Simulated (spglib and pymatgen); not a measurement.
This cell was written in a non-standard basis with a shifted origin.

```
Hf2Cu
1.0
    3.15283     0.00000     0.00000
    3.15283     0.00000   -11.11902
   -1.57642     1.57642    -5.55951
Cu Hf
1 2
Direct
  0.41225   0.68272   0.66820
  0.75614   0.33883   0.66820
  0.06836   0.02661   0.66820
```

Problem. Find the space group, the conventional cell and the occupied Wyckoff positions.

Solution. Tetragonal, point group 4/mmm, Pearson symbol tI6; the primitive cell holds 3 atoms. Sites, in one of the equivalent choices of origin:

Space group I4/mmm (No. 139); a = b = 3.1528 Å, c = 11.1190 Å, α = β = γ = 90.00°

```csv
atom,site,symmetry,x,y,z
Hf,4e,4mm,0.0000,0.0000,0.3439
Cu,2a,4/mmm,0.0000,0.0000,0.0000
```

Structure: Materials Project mp-30581, relaxed with DFT. By spglib and pymatgen, symprec 0.01 Å.
